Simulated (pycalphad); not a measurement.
Effect of Zn content in Mg-Cu-Zn

CALPHAD calculation (pycalphad, COST 507 light-alloy database (1999)), 1 atm. These are 1990s assessments: newer ones move some temperatures and phases. Phase fractions are per mole of atoms.

| alloy | liquidus (K) | first solid | solidus (K) | phases at 550 K |
|---|---|---|---|---|
| Mg-2.461Cu-0.712Zn (wt.%) | 913 | HCP_A3 | 734 | HCP_A3 0.97, CUMG2 0.03, LAVES_C15 under 0.01 |
| Mg-2.455Cu-1.079Zn (wt.%) | 912 | HCP_A3 | 721 | HCP_A3 0.97, CUMG2 0.02, LAVES_C15 0.01 |
| Mg-2.449Cu-1.444Zn (wt.%) | 911 | HCP_A3 | 714 | HCP_A3 0.97, CUMG2 0.02, LAVES_C15 0.01 |
| Mg-2.438Cu-2.169Zn (wt.%) | 909 | HCP_A3 | 714 | HCP_A3 0.97, LAVES_C15 0.02, CUMG2 0.01 |
| Mg-2.384Cu-5.622Zn (wt.%) | 898 | HCP_A3 | 721 | HCP_A3 0.96, LAVES_C15 0.04 |

Database names, with the compositions (at.%) that they take in these runs: CUMG2: Mg 67 Cu 33; LAVES_C15: Zn 32-45 Mg 33 Cu 22-34. HCP_A3 is hcp.
